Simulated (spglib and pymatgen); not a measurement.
Space group P2₁/c (No. 14); a = 6.194 Å, b = 6.096 Å, c = 6.226 Å, α = γ = 90.00°, β = 114.08°

| atom | site | symmetry | x | y | z |
|---|---|---|---|---|---|
| Fe | 4e | 1 | 0.7147 | 0.4907 | 0.2076 |
| Te | 4e | 1 | 0.1538 | 0.3713 | 0.3666 |
| As | 4e | 1 | 0.6431 | 0.1479 | 0.3376 |

Problem. List all atoms of the conventional cell.

Solution. 12 atoms, in fractional coordinates:

| atom | x | y | z |
|---|---|---|---|
| Fe | 0.2853 | 0.5093 | 0.7924 |
| Fe | 0.2853 | 0.9907 | 0.2924 |
| Fe | 0.7147 | 0.0093 | 0.7076 |
| Fe | 0.7147 | 0.4907 | 0.2076 |
| Te | 0.1538 | 0.1287 | 0.8666 |
| Te | 0.1538 | 0.3713 | 0.3666 |
| Te | 0.8462 | 0.6287 | 0.6334 |
| Te | 0.8462 | 0.8713 | 0.1334 |
| As | 0.3569 | 0.6479 | 0.1624 |
| As | 0.3569 | 0.8521 | 0.6624 |
| As | 0.6431 | 0.1479 | 0.3376 |
| As | 0.6431 | 0.3521 | 0.8376 |

Coordinates from mp-1102288 of the Materials Project (computed, not measured). Worked out with spglib and pymatgen to 0.01 Å.
